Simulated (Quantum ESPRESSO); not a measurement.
```xyz
10
Lattice="0.0000 4.7194 4.5792 4.7194 0.0000 4.5792 4.7194 4.7194 0.0000" Properties=species:S:1:pos:R:3 pbc="T T T"
Cs     2.3597     2.3597     2.2896
Cs     7.0790     7.0790     6.8688
Na     4.7194     4.7194     4.5792
Bi     0.0000     0.0000     0.0000
F      4.7194     4.7194     2.2743
F      4.7194     4.7194     6.8841
F      2.2923     4.7194     4.5792
F      7.1464     4.7194     4.5792
F      4.7194     2.2923     4.5792
F      4.7194     7.1464     4.5792
```
The cell was made here from a computed Materials Project entry: strained by -2 % along the cube axis and by +1 % across it, atoms relaxed (PBE without dispersion, pw.x of a modified build of Quantum ESPRESSO, symmetry kept). The parent is Cs2NaBiF6 in Fm-3m; whether this form has been observed was not checked. Stability against distortions was not tested.

A lattice sum over point charges, one formal value an element (Cs +1, Na +1, Bi +3, F -1), with no Sternheimer factor, costs far less than a self-consistent run. Taken along the main axis of each site's self-consistent tensor, it gives:

```json
[
 {"site": "Na (atom 3)", "V along that axis, point charges (a.u.)": "-0.007"},
 {"site": "Bi (atom 4)", "V along that axis, point charges (a.u.)": "-0.002"},
 {"site": "F1 (atoms 5, 6)", "V along that axis, point charges (a.u.)": "0.070"},
 {"site": "F2 (atoms 7, 8, 9, 10)", "V along that axis, point charges (a.u.)": "0.063"}
]
```

**Question.** How do the values of a PBE PAW density (pw.x of Quantum ESPRESSO, JTH datasets) with the all-electron reconstruction of Petrilli and co-workers compare?

**Answer.** 
```
site  Vzz, PAW (a.u.)  PAW over point charges
----  ---------------  ----------------------
Na             -0.062                     9.4
Bi             -0.142                       –
F1              0.520                     7.4
F2              0.536                     8.5
```
  Cores are frozen. Against all-electron runs on small test molecules, this scheme's |Vzz| missed by −6 to +4 % (−29 % in KF) on F. Na, Bi had no test against all-electron runs. Spin–orbit coupling is left out, a limit on Bi.
